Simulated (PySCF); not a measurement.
```xyz
5

Zn     0.0028     0.0585     0.0682
F      1.5641    -0.5816     0.4639
N     -1.6129     0.6239    -0.5017
H     -1.6844     1.6308    -0.6522
H     -2.3927     0.3699     0.1059
```

Charge 0, multiplicity 1.

**Question.** Give the Mulliken and meta-Löwdin atomic charges from TPSSh-D3(BJ)/def2-TZVP // r2SCAN-D4/def2-SVP in PySCF 2.14.0.

**Answer.** 
| atom | Mulliken (e) | meta-Löwdin (e) |
|---|---|---|
| Zn1 | 0.64 | 1.26 |
| F2 | -0.47 | -0.74 |
| N3 | -0.66 | -0.96 |
| H4 | 0.25 | 0.22 |
| H5 | 0.25 | 0.22 |
